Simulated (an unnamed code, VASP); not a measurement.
## GaBSb2 in two plane-wave programs

Wanted: the spread between two codes on one cell, functional and k mesh. The cell is invented: As first built, before any earlier steps moved the atoms or strained the cell (in the runner's words): Sb for As, B for In in the InGaAs2 structure of space group P-4m2. It may not be a known or stable phase. The two relaxations start from unlike cells of this crystal (the structure described is the unnamed code's start), so only their ends are compared.

Program: the unnamed code. Level of theory: plane waves, with VASP 6.6.1 beside it; LDA. Results are calculated unless marked as measured.

## 1. The structure

The structure is tetragonal, space group P-4m2 (No. 115). The conventional cell has a = 4.152 Å, b = 4.152 Å, c = 5.859 Å, α = 90.00°, β = 90.00°, γ = 90.00°. B has 4 Sb at 2.60 Å nearest. Ga has 4 Sb at 2.48 Å nearest. Nearest to Sb lie 2 Ga at 2.48 Å and 2 B at 2.60 Å. It derives from InGaAs2. As first built, before any earlier steps moved the atoms or strained the cell (in the runner's words): Sb for As, B for In in the InGaAs2 structure of space group P-4m2. Farther neighbours are not listed.

## 2. VASP: relaxation of cell and atoms, LDA

The relaxed volume is the usual yardstick between codes: in a stiff, nearly cubic crystal its relative difference is about their pressure difference at one cell divided by the bulk modulus.

Lines of VASP's logs that name or quote its potential files are left out.

Contents of INCAR:

```
SYSTEM = GaBSb2
PREC = Accurate
ENCUT = 500
EDIFF = 1E-07
NELM = 120
ISMEAR = 0
SIGMA = 0.03
LREAL = .FALSE.
ALGO = Normal
GGA = CA
NBANDS = 19
LORBIT = 11
LWAVE = .FALSE.
LCHARG = .FALSE.
ISIF = 3
IBRION = 2
NSW = 80
EDIFFG = -0.005
LASPH = .TRUE.
GGA_COMPAT = .FALSE.
NELMIN = 4
```

Contents of POSCAR:

```
GaBSb2
1.0
    3.9437945034      0.0000000000      0.0000000000
    0.0000000000      3.9437945034      0.0000000000
    0.0000000000      0.0000000000      5.7343438162
B Ga Sb
1 1 2
Direct
    0.0000000000      0.0000000000      0.5000000853
    0.5000000000      0.5000000000      0.0000000000
    0.5000000000      0.0000000000      0.7160783880
    0.0000000000      0.5000000000      0.2839216120
```

Contents of KPOINTS:

```
Automatic mesh
0
Gamma
6 6 4
0 0 0
```

PAW data sets: B, Ga_d and Sb (LDA family, release 64).

Launch:

```console
> mpirun -np 1 vasp_std
```

Numbers of over 12 decimals in the logs are rounded to 6 here.

What it wrote:

```text
[banner, memory and clock lines left out]
running    1 mpi-ranks, on    1 nodes
 distrk:  each k-point on    1 cores,    1 groups
 distr:  one band on    1 cores,    1 groups

 POSCAR found type information on POSCAR B GaSb
 POSCAR found :  3 types and       4 ions
 LDA part: xc-table for (Slater(with rela. corr.)+CA(PZ))
 , standard interpolation
 POSCAR, INCAR and KPOINTS ok, starting setup
 FFT: planning ... GRIDC
 FFT: planning ... GRID_SOFT
 FFT: planning ... GRID
 WAVECAR not read
 entering main loop
       N       E                     dE             d eps       ncg     rms          rms(c)
DAV:   1     0.153943894176E+03    0.15394E+03   -0.11093E+04  1146   0.147E+03
DAV:   2    -0.617163218957E+01   -0.16012E+03   -0.15536E+03  1355   0.332E+02
DAV:   3    -0.199386841515E+02   -0.13767E+02   -0.13410E+02  1340   0.888E+01
DAV:   4    -0.203569543850E+02   -0.41827E+00   -0.41579E+00  1410   0.159E+01
DAV:   5    -0.203651080190E+02   -0.81536E-02   -0.81446E-02  1485   0.216E+00    0.637E+00
DAV:   6    -0.196733048128E+02    0.69180E+00   -0.19246E+00  1376   0.778E+00    0.349E+00
DAV:   7    -0.196126339519E+02    0.60671E-01   -0.32757E-01  1286   0.291E+00    0.153E+00
DAV:   8    -0.195934146944E+02    0.19219E-01   -0.48896E-02  1626   0.124E+00    0.234E-01
DAV:   9    -0.195930006612E+02    0.41403E-03   -0.64943E-03  1423   0.468E-01    0.668E-02
DAV:  10    -0.195930449273E+02   -0.44266E-04   -0.50639E-04  1407   0.169E-01    0.358E-02
DAV:  11    -0.195930594417E+02   -0.14514E-04   -0.10306E-04  1376   0.486E-02    0.107E-02
DAV:  12    -0.195930553791E+02    0.40625E-05   -0.18388E-05  1359   0.258E-02    0.300E-03
DAV:  13    -0.195930555503E+02   -0.17117E-06   -0.26424E-06  1404   0.920E-03    0.857E-04
DAV:  14    -0.195930555347E+02    0.15584E-07   -0.14232E-07   960   0.214E-03
   1 F= -.19593056E+02 E0= -.19592902E+02  d E =-.195931E+02
 curvature:   0.00 expect dE= 0.000E+00 dE for cont linesearch  0.000E+00
 trial: gam= 0.00000 g(F)=  0.215E-07 g(S)=  0.146E-04 ort = 0.000E+00 (trialstep = 0.100E+01)
 search vector abs. value=  0.146E-04
 bond charge predicted
       N       E                     dE             d eps       ncg     rms          rms(c)
DAV:   1    -0.195931468934E+02   -0.91343E-04   -0.12900E-03  1517   0.518E-01    0.533E-02
DAV:   2    -0.195930779224E+02    0.68971E-04   -0.15304E-04  1541   0.213E-01    0.246E-02
DAV:   3    -0.195930604446E+02    0.17478E-04   -0.20479E-05  1540   0.604E-02    0.583E-03
DAV:   4    -0.195930586314E+02    0.18131E-05   -0.24337E-06  1413   0.157E-02    0.244E-03
DAV:   5    -0.195930583998E+02    0.23164E-06   -0.17175E-07   841   0.433E-03    0.918E-04
DAV:   6    -0.195930583759E+02    0.23869E-07   -0.53741E-08   630   0.324E-03
   2 F= -.19593058E+02 E0= -.19592905E+02  d E =-.284123E-05
 trial-energy change:   -0.000003  1 .order   -0.000004   -0.000015    0.000006
 step:   0.6089(harm=  0.6957)  dis= 0.00001  next Energy=   -19.593060 (dE=-0.417E-05)
 reached required accuracy - stopping structural energy minimisation
```

OUTCAR, selected parts (step 2):

```text
ion  position               nearest neighbor table
   1  0.000  0.000  0.500-   3 2.33   3 2.33   4 2.33   4 2.33
   2  0.500  0.500  0.000-   3 2.56   4 2.56   3 2.56   4 2.56
   3  0.500  0.000  0.716-   1 2.33   1 2.33   2 2.56   2 2.56   4 3.73   4 3.73   4 3.73   4 3.73

  LATTYP: Found a simple tetragonal cell.
 ALAT       =     3.9437945034
 C/A-ratio  =     1.4540168894

 Subroutine GETGRP returns: Found  8 space group operations
 (whereof  8 operations were pure point group operations)

The static configuration has the point symmetry D_2d.

 Found     30 irreducible k-points:

   k-points           NKPTS =     30   k-points in BZ     NKDIM =     30   number of bands    NBANDS=     19

   dimension x,y,z NGX =    30 NGY =   30 NGZ =   42
   dimension x,y,z NGXF=    60 NGYF=   60 NGZF=   84

   ENCUT  =  500.0 eV  36.75 Ry    6.06 a.u.   7.19  7.19 10.46*2*pi/ulx,y,z

   NELECT =      26.0000    total number of electrons

 k-points in reciprocal lattice and weights: Automatic mesh
   0.00000000  0.00000000  0.00000000       0.007
   0.16666667  0.00000000  0.00000000       0.028
   0.33333333  0.00000000  0.00000000       0.028
   0.50000000  0.00000000  0.00000000       0.014
   0.16666667  0.16666667  0.00000000       0.028
   0.33333333  0.16666667  0.00000000       0.056
   0.50000000  0.16666667  0.00000000       0.028
   0.33333333  0.33333333  0.00000000       0.028
   0.50000000  0.33333333  0.00000000       0.028
[...]
0.50000000  0.33333333  0.50000000       0.028
   0.50000000  0.50000000  0.50000000       0.007

 average (electrostatic) potential at core
       1 -32.5179       2 -65.2121       3 -87.2463       4 -87.2463

 E-fermi :   6.6835

 k-point     1 :       0.0000    0.0000    0.0000
  band No.  band energies     occupation
    ...
     10       2.9820      2.00000
     11       6.2619      2.00000
     12       6.6841      0.97837
     13       6.6974      0.51083
     14       6.6974      0.51080
     15       7.1614      0.00000
     16       8.1582      0.00000
     17       9.0097      0.00000
     18       9.0097      0.00000
     19       9.3103      0.00000

 k-point     2 :       0.1667    0.0000    0.0000
  band No.  band energies     occupation
    ...
      9       2.0357      2.00000
     10       3.1756      2.00000
     11       4.6344      2.00000
     12       5.4263      2.00000
     13       6.5390      2.00000
     14       7.0659      0.00000
     15       8.5132      0.00000
     16       8.8780      0.00000
     17       9.2347      0.00000
     18       9.2663      0.00000
    ...

 k-point     3 :       0.3333    0.0000    0.0000
  band No.  band energies     occupation
    ...
      9       1.3741      2.00000
     10       2.3860      2.00000
     11       3.6783      2.00000
     12       3.7822      2.00000
     13       6.0608      2.00000
     14       7.5555      0.00000
     15       9.3183      0.00000
     16       9.9021      0.00000
     17      10.0190      0.00000
     18      10.3830      0.00000
    ...

  Total        0.0083265      0.0083265      0.0098635      0.0000000     -0.0000000      0.0000000
  in kB        0.1496836      0.1496836      0.1773142      0.0000000     -0.0000000      0.0000000
  external PRESSURE =       0.1588938 kB  Pullay stress =       0.0000000 kB

  energy-cutoff  :      500.00
  volume of cell :       89.12
      direct lattice vectors                 reciprocal lattice vectors
     3.942837277  0.000000000  0.000000000     0.253624466  0.000000000  0.000000000
     0.000000000  3.942837277  0.000000000     0.000000000  0.253624466  0.000000000
     0.000000000  0.000000000  5.732956196     0.000000000  0.000000000  0.174430079

 POSITION                                       TOTAL-FORCE (eV/Angst)
 -----------------------------------------------------------------------------------
      0.00000      0.00000      2.86648        -0.000000     -0.000000      0.000000
      1.97142      1.97142      0.00000        -0.000000      0.000000      0.000000
      1.97142      0.00000      4.10522        -0.000000     -0.000000     -0.000486
      3.94284      1.97142      1.62773         0.000000     -0.000000      0.000486
 -----------------------------------------------------------------------------------
    total drift:                                0.000000      0.000000     -0.000032

  FREE ENERGIE OF THE ION-ELECTRON SYSTEM (eV)
  ---------------------------------------------------
  free  energy   TOTEN  =       -19.5930583759 eV

  energy  without entropy=      -19.5927515058  energy(sigma->0) =      -19.59290494

 reached required accuracy - stopping structural energy minimisation

 total charge
# of ion       s       p       d       tot
------------------------------------------
    1        0.651   1.004   0.000   1.654
    2        0.922   0.908   9.970  11.801
    3        1.114   1.378   0.052   2.544
    4        1.114   1.378   0.052   2.544
--------------------------------------------------
tot          3.801   4.667  10.074  18.542

[... 3 further parts left out ...]
```

CONTCAR:

```
GaBSb2
   1.00000000000000
     3.9428372767727415    0.0000000000000000    0.0000000000000000
     0.0000000000000000    3.9428372767727415    0.0000000000000000
     0.0000000000000000    0.0000000000000000    5.7329561964307558
  B               Ga              Sb
     1     1     2
Direct
     0.0000000000000000    0.0000000000000000    0.5000000853000017
     0.5000000000000000    0.5000000000000000    0.0000000000000000
     0.5000000000000000    0.0000000000000000    0.7160744199426037
     1.0000000000000000    0.5000000000000000    0.2839255800573963
```

The run keeps the 8 symmetry operations of its start, so it cannot find a distortion of lower symmetry.

## 3. The unnamed code: relaxation of cell and atoms, LDA

The unnamed code runs on its default PAW (the set named soft_2) files.

Its own start cell and the same functional (in two slightly different forms), mesh and smearing now go to the unnamed code, which takes its cutoff from its data sets.

Contents of input.yaml:

```yaml
crystal:
  lattice:
    - [4.1517997516, 0.0, 0.0]
    - [0.0, 4.1517997516, 0.0]
    - [0.0, 0.0, 5.8588491235]
  atoms:
    - { symbol: B, position: [0.0, 0.0, 0.5] }
    - { symbol: Ga, position: [0.5, 0.5, 0.0] }
    - { symbol: Sb, position: [0.5, 0.0, 0.768475] }
    - { symbol: Sb, position: [0.0, 0.5, 0.231525] }
kpoints:
  mp_grid: { grid: [6, 6, 4] }
scf:
  occupations: { method: gaussian, width: 0.03 }
hamiltonian:
  xc: lda
output:
  forces: true
  stress: true
relax:
  f_tol: 0.02
  max_steps: 60
  cell: {}
```

Launch:

```console
> dft run input.yaml --threads 2 --pin off --max-ram 4096MiB --backend cpu --events-out ev --progress --plain --runs-dir out
```

What it wrote:

```text
Engine: dft, x86_64-unknown-linux-gnu
Pseudopotentials: kind: paw
Pseudopotential: B, paw, valence charge 3, recommended cutoff 420 eV (normal), B.paw
Pseudopotential: Ga, paw, valence charge 13, recommended cutoff 420 eV (normal), Ga.paw
Pseudopotential: Sb, paw, valence charge 15, recommended cutoff 420 eV (normal), Sb.paw
Functional definition: SPW92
  exchange = slater_x
  correlation = pw_c
Crystal: 4 atoms, lattice volume = 100.992 Å³
Basis set: ecut = 420 eV, 1939 PW (Γ)
Bands: 28, of which v1, the nominal top of the filled ones, is band 23 counted from 1 (22 counted from 0)
Symmetry: 8 space group operations
Space group: P-4m2 (ITA 115), of the structure as read, at distance tolerance 4.7e-5 Å
k-points: 30 of 144 (time reversal used)
Non-local potential: B, projectors of the file, l = 0: 2, l = 1: 2, l = 2: 1
Non-local potential: Ga, projectors of the file, l = 0: 2, l = 1: 2, l = 2: 3, l = 3: 1
Non-local potential: Sb, projectors of the file, l = 0: 2, l = 1: 2, l = 2: 2, l = 3: 2
PAW form: soft (Blöchl's): semilocal exchange-correlation on the pseudo side does not see the compensation charge
PAW frozen core: B, regenerated for the run's functional, and the local potential with it (the file was generated under x = pbe(κ = 0.804, μ = 0.219515), c = pbe(β = 0.066725))
PAW frozen core: Ga, regenerated for the run's functional, and the local potential with it (the file was generated under x = pbe(κ = 0.804, μ = 0.219515), c = pbe(β = 0.066725))
PAW frozen core: Sb, regenerated for the run's functional, and the local potential with it (the file was generated under x = pbe(κ = 0.804, μ = 0.219515), c = pbe(β = 0.066725))
PAW one-centre angular grid: B, 110 points (default); XC on 64 Gauss nodes
PAW one-centre angular grid: Ga, 590 points (default); XC on 64 Gauss nodes
PAW one-centre angular grid: Sb, 590 points (default); XC on 64 Gauss nodes
Initial density: superposition of atomic densities (neutral atoms: chi_scale 0, normalization atom), corrected by the library's trained network
Initial wavefunctions: pseudopotential atomic-orbital guess
Functional: x = slater, c = lda
SCF iter   1: F=—  HF=-16525.913567 eV  |F-HF|=—  |Δ(HF+E_count)|=         —  Δρ=7.05e-3  dr2=7.34e-2  ethr=1.77e-3  ⟨swp⟩=6.8  Hψ=4026  notcnv=0
preconditioner: auto → Resta (q_TF=auto, 2.393 Å⁻¹)  ε∞=3.5  [insulator: Δε(μ)=0.087 eV  Ē_g=11.916 eV  σ=0.030 eV  W_gap=0.50  n_scr=20 (ndim 8)  ℏωp=18.8 eV  f_vac=0.050  D(μ)=0.54/eV (n_scr^D=0)  ε∞_Penn≈3.5]
SCF iter   2: F=—  HF=-16525.897150 eV  |F-HF|=—  |Δ(HF+E_count)|=   1.64e-2  Δρ=2.62e-3  dr2=3.03e-3  ethr=1.59e-4  ⟨swp⟩=2.5  Hψ=1230  notcnv=0  defer=28
SCF iter   3: F=—  HF=-16525.896585 eV  |F-HF|=—  |Δ(HF+E_count)|=   5.66e-4  Δρ=1.08e-3  dr2=6.24e-4  ethr=6.58e-6  ⟨swp⟩=2.2  Hψ=1389  notcnv=0  defer=28
SCF iter   4: F=—  HF=-16525.896587 eV  |F-HF|=—  |Δ(HF+E_count)|=   2.73e-6  Δρ=2.48e-4  dr2=5.73e-5  ethr=1.36e-6  ⟨swp⟩=1.3  Hψ=823  notcnv=0  defer=28
SCF iter   5: F=—  HF=-16525.896607 eV  |F-HF|=—  |Δ(HF+E_count)|=   1.94e-5  Δρ=6.29e-5  dr2=4.12e-6  ethr=1.25e-7  ⟨swp⟩=2.0  Hψ=1192  notcnv=0  defer=28
SCF iter   6: F=—  HF=-16525.896608 eV  |F-HF|=—  |Δ(HF+E_count)|=   1.30e-6  Δρ=4.18e-5  dr2=1.62e-6  ethr=8.97e-9  ⟨swp⟩=2.0  Hψ=1202  notcnv=0  defer=28
SCF iter   7: F=-16525.896607 eV  HF=-16525.896607 eV  |F-HF|=1.55e-8  |Δ(HF+E_count)|=   1.13e-6  Δρ=6.03e-6  dr2=4.28e-8  ethr=2.17e-10  ⟨swp⟩=3.7  Hψ=3503  notcnv=0
SCF 1 converged in 7 iterations: F = -16525.896607 eV  dr2 = 4.28e-8
  greatest PAW one-centre occupation: 0.998 electrons in one spin orbital (limit 2), on the Sb atom at site 3 (counted from 0), in its partial waves of l = 2
relax step   1: F+E_penalty+E_count = -16525.89660691 eV  Δ(F+E_penalty+E_count) = +0.000e0 eV  max|allowed force component| = 3.535e0 eV/Å  Δτ_max = 0.0000 Å  P = -3.775 GPa  Ω = 100.992 Å³  (7 SCF iters, dr2 threshold 1.00e-7 eV, accepted)
[...]
relax step   3: F+E_penalty+E_count = -16527.23547866 eV  Δ(F+E_penalty+E_count) = -2.716e-1 eV  max|allowed force component| = 8.918e-1 eV/Å  Δτ_max = 0.1730 Å  P = -0.598 GPa  Ω = 89.401 Å³  energy of the carried Pulay correction = +3.563e-3 eV  (7 SCF iters, dr2 threshold 4.00e-7 eV, accepted)
[...]
relax step   4: F+E_penalty+E_count = -16527.29840302 eV  Δ(F+E_penalty+E_count) = -6.292e-2 eV  max|allowed force component| = 1.259e-1 eV/Å  Δτ_max = 0.0680 Å  P = -0.545 GPa  Ω = 89.333 Å³  energy of the carried Pulay correction = +3.586e-3 eV  (6 SCF iters, dr2 threshold 4.00e-7 eV, accepted)
[...]
relax step   5: F+E_penalty+E_count = -16527.30090222 eV  Δ(F+E_penalty+E_count) = -2.499e-3 eV  max|allowed force component| = 3.264e-3 eV/Å  Δτ_max = 0.0085 Å  P = -0.069 GPa  Ω = 88.765 Å³  energy of the carried Pulay correction = +3.772e-3 eV  (5 SCF iters, dr2 threshold 4.00e-7 eV, accepted)
[...]
relax step   6: F+E_penalty+E_count = -16527.30096465 eV  Δ(F+E_penalty+E_count) = -6.243e-5 eV  max|allowed force component| = 1.120e-3 eV/Å  Δτ_max = 0.0003 Å  P = -0.009 GPa  Ω = 88.693 Å³  energy of the carried Pulay correction = +3.795e-3 eV  (4 SCF iters, dr2 threshold 2.53e-8 eV, accepted)
[...]
relax step   7: F+E_penalty+E_count = -16527.29766214 eV  Δ(F+E_penalty+E_count) = +3.303e-3 eV  max|allowed force component| = 1.493e-3 eV/Å  Δτ_max = 0.0000 Å  P = -0.025 GPa  Ω = 88.693 Å³  stress off target by 3.24e-2 GPa  SCF on the basis re-selected at this cell (its energy is not comparable with the rows above)  (7 SCF iters)
basis re-selected at this cell: Δ(F+E_penalty+E_count) = +3.303e-3 eV, ΔP = -0.015 GPa vs the last step (what re-selecting the basis moved, of the pressure what is left beyond the Pulay correction that the steps carried, after the strain that the cell walked since its last selection, with what the two solves' SCF thresholds leave and, on support functions, any second-order correction that the steps lacked; it is no measure of the basis error at this ecutwfc). The dense FFT grid was sized anew with the basis: this SCF ran on 27×27×40 points, the steps before it on 30×30×40, so part of this shift can come from that change (see relax.cell in the input reference). [rest of the remark cut]
SCF converged after 7 iterations
Free energy (F): -16527.297662 eV
Harris-Foulkes:  -16527.297662 eV  (|F-HF|=0.00e0)
Internal energy: -16527.297348 eV  (E = F + TS)
E sigma→0 (E₀):  -16527.297505 eV
Entropy (-TS):   -0.000315 eV (-0.079 meV/atom)
Fermi energy:    9.606884 eV
--- Per-component energies (eV) ---
  E_band       = -393.121516
  E_kinetic    = 581.449214
  E_local      = -5430.705372  (includes V_loc(G=0)·N_el)
  E_nonlocal   = 1174.067138
  E_hartree    = 2493.039537
  E_xc         = -376.674611
  E_vxc        = -291.632901  (∫ρ·V_xc dr)
  E_paw        = -10841.161908  (= ΣΔE_a)
  E_vpaw       = -1412.378533  (= ΣTr[D̂ρ^β])
  E_aug_tail   = -0.000123  (compensation charges beyond the density's cutoff)
  E_ewald      = -4130.203183
  E_core_change = 2.891961  (= ΣΔE_core)
  E_smearing   = -0.000315  (= −TS)
  E_closure    = 0.000000  (closes the sum)
  Σ components = -16527.297662   (vs F -16527.297662, Δ=0.00e0)
--- Forces (eV/Å), atoms counted from 1 ---
  atom   1  B      0.00000000    -0.00000000     0.00000000
  atom   2  Ga     0.00000000    -0.00000000     0.00000000
  atom   3  Sb    -0.00000000     0.00000000     0.00149305
  atom   4  Sb    -0.00000000     0.00000000    -0.00149305
  max |Σ_I F_I| component: 9.02e-17 eV/Å
--- Stress (GPa, compression-positive) ---
       -0.032368       0.000000      -0.000000
        0.000000      -0.032368       0.000000
       -0.000000       0.000000      -0.009106
  P = ⅓ Tr σ = -0.0246 GPa (-0.246 kbar)
--- Relaxed structure (6 steps of the walk, 6 accepted, 1 SCFs on fresh bases) ---
  F+E_penalty+E_count = -16527.29766214 eV   max|allowed force component| = 1.493e-3 eV/Å   (the final SCF, on the basis selected at the relaxed cell)
  cell:  # Å, volume = 88.6932 Å³
    - [3.936247, 0, 0]
    - [0, 3.936247, 0.0]
    - [0, 0.0, 5.724340]
  atoms:
    - { symbol: B, position: [0, 0, 0.5] }
    - { symbol: Ga, position: [0.5, 0.5, 0] }
    - { symbol: Sb, position: [0.5, 0, 0.715765] }
    - { symbol: Sb, position: [0, 0.5, 0.284235] }
```

Run time: 18 s. Hardware: 2 threads of Intel Xeon Platinum 8375C at 2.90GHz (Ice Lake), shared host; peak memory 0.42 GiB.

## 4. Side by side

Known differences besides the potentials themselves: the two LDA forms differ slightly; the data sets hold 46 valence electrons in the unnamed code (on its default PAW (the set named soft_2) files) and 26 in VASP; the cutoff is 420 eV in the unnamed code and 500 eV in VASP; VASP's log shows a relativistic correction to its local exchange, the unnamed code's none; the unnamed code adds a Pulay correction to the stress that steers its cell, VASP none. Total energies have different zeros and are not compared.

Both answers:

```csv
quantity,unnamed code,VASP,difference
volume (Å³),88.69,89.12,-0.48 %
"edge a after relaxation, in the typed setting (Å)",3.936,3.943,-0.17 %
"edge c after relaxation, in the typed setting (Å)",5.724,5.733,-0.15 %
```

## 5. Results

* difference in volume (relaxation of cell and atoms, LDA): -0.48 %

**Reading.** The difference in volume is -0.48 % (relaxation of cell and atoms, LDA), within the 1.2 % picked in this series as the mark of a large difference, as far as the stopping tolerances let one tell. The data sets hold unlike numbers of valence electrons (46 in the unnamed code and 26 in VASP), so part of the differences may come from the potentials. How closely two codes agree says nothing of how well the functional describes the real material.

[Lines on the potential files, build, host, timing and source positions are cut from VASP's logs without a mark.]

[Logs are printed without paths, hosts, clocks, repeated set-up lines and the standing remarks that a program may print on its own settings, such as how far it seeks lower states.]

[Hosts, paths, dates, database ids (printed as entryN), source tags and the programs' standing remarks are cut or masked in the printed files.]

[VASP runs that did not converge can be left out without a line of their own.]
